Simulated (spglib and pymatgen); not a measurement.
## GdSnAu: one structure

```cif
data_Au2Gd2Sn2
_chemical_formula_sum 'Gd2 Sn2 Au2'
_space_group_name_H-M_alt 'P63mc'
_space_group_IT_number 186
_space_group_name_Hall 'P 6c -2c'
_cell_length_a 4.69776
_cell_length_b 4.69776
_cell_length_c 7.51579
_cell_angle_alpha 90.000
_cell_angle_beta 90.000
_cell_angle_gamma 120.000
loop_
_atom_site_label
_atom_site_type_symbol
_atom_site_symmetry_multiplicity
_atom_site_Wyckoff_symbol
_atom_site_fract_x
_atom_site_fract_y
_atom_site_fract_z
_atom_site_occupancy
Gd1 Gd 2 a 0.00000 0.00000 0.39948 1
Sn1 Sn 2 b 0.66667 0.33333 0.12344 1
Au1 Au 2 b 0.33333 0.66667 0.22218 1
```

Question: Which lines does a powder of this crystal give with Co Kα radiation (λ = 1.79026 Å)?

Answer: Simulated powder pattern, Co Kα, λ = 1.79026 Å (kinematic, ideal powder, no thermal factors, no anomalous dispersion; the 30 strongest lines at most, above 1 %, up to 2θ = 90°):

```csv
2θ (°),d (Å),I/Imax (%),hkl
27.56,3.758,9.7,(0002)
28.98,3.578,28,(1 0 -1 1)
37.84,2.760,100,(1 0 -1 2)
44.80,2.349,91,(1 1 -2 0)
49.62,2.133,31,(1 0 -1 3)
53.41,1.992,10,(1 1 -2 2)
54.24,1.964,5.4,(2 0 -2 1)
56.90,1.879,3.7,(0004)
60.05,1.789,27,(2 0 -2 2)
63.30,1.706,6.5,(1 0 -1 4)
69.06,1.579,12,(2 0 -2 3)
72.91,1.506,4.8,(2 1 -3 1)
75.19,1.467,10,(1 1 -2 4)
77.95,1.423,26,(2 1 -3 2)
78.82,1.410,13,(1 0 -1 5)
80.86,1.380,3.4,(2 0 -2 4)
82.61,1.356,17,(3 0 -3 0)
86.16,1.311,14,(2 1 -3 3)
89.13,1.276,2.7,(3 0 -3 2)
```

Structure: Materials Project mp-20434, relaxed with DFT. Analysis: spglib and pymatgen, 0.01 Å.
